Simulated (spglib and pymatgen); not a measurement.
Nb2Si2SO12 structure problem

Space group Cc (No. 9); a = 15.4831 Å, b = 8.9227 Å, c = 9.2841 Å, α = 90.00°, β = 124.41°, γ = 90.00°

```tsv
atom	site	symmetry	x	y	z
Nb	4a	1	0.3879	0.7486	0.4264
Nb	4a	1	0.1033	0.2665	0.0732
Si	4a	1	0.4958	0.0354	0.7484
Si	4a	1	0.3581	0.3909	0.2500
S	4a	1	0.1415	0.1049	0.7492
O	4a	1	0.4287	0.0733	0.0799
O	4a	1	0.0508	0.1764	0.5915
O	4a	1	0.3616	0.3608	0.0792
O	4a	1	0.0727	0.5698	0.4213
O	4a	1	0.4643	0.3200	0.4211
O	4a	1	0.1423	0.1291	0.9060
O	4a	1	0.4269	0.1432	0.7871
O	4a	1	0.3575	0.5707	0.2859
O	4a	1	0.2366	0.1759	0.7711
O	4a	1	0.0736	0.3588	0.2230
O	4a	1	0.1461	0.0570	0.2225
O	4a	1	0.2523	0.3120	0.2141
```

### Question
List the spots of the zero-order Laue zone for the beam along [210].

### Answer
one of each Friedel pair, out to 0.64 1/Å (kinematic intensities, thin crystal, no double diffraction; above 0.5 % of the strongest):

| hkl | g (1/Å) | d (Å) | I (%) |
|---|---|---|---|
| 002 | 0.261 | 3.830 | 63 |
| 2 -4 -1 | 0.468 | 2.135 | 8.5 |
| 2 -4 0 | 0.475 | 2.106 | 7.9 |
| 2 -4 -2 | 0.497 | 2.010 | 64 |
| 2 -4 1 | 0.515 | 1.940 | 0.9 |
| 004 | 0.522 | 1.915 | 31 |
| 2 -4 -3 | 0.556 | 1.797 | 72 |
| 2 -4 2 | 0.583 | 1.715 | 53 |
| 2 -4 -4 | 0.637 | 1.570 | 100 |

The structure is the DFT-relaxed one (GGA, GGA+U or r2SCAN) of Materials Project entry mp-2715784. By spglib and pymatgen, symprec 0.01 Å.
